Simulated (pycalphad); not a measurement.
All values are pycalphad results on the COST 507 light-alloy database (1999) (1 atm), not direct measurements. These are 1990s assessments: newer ones move some temperatures and phases. Phase fractions are per mole of atoms.

Task: Give the equilibrium state of Ce-0.6936Al (wt.%) at 567 °C.

Result: 
```
T = 840.00 K, P = 101325 Pa, N = 1 mol of atoms
G = -69376 J/mol, H = 13256 J/mol, S = 98.37 J/(mol K)  (SER reference)
chemical potentials (J/mol): Ce -67859, Al -111196
phase             fraction      x(Ce)      x(Al)
FCC_A1              0.8600     1.0000   8.35e-10
AL_CEND3H           0.1400     0.7500     0.2500
```

Task: Give the equilibrium state of Ce-0.6936Al (wt.%) at 647 °C.

Result: fcc, fraction 0.679, with <0.01 Al wt.%; liquid, fraction 0.321, with 2.3 Al wt.%.

Database names, with the compositions (at.%) that they take in these runs: AL_CEND3H: Ce 75 Al 25. FCC_A1 is fcc.
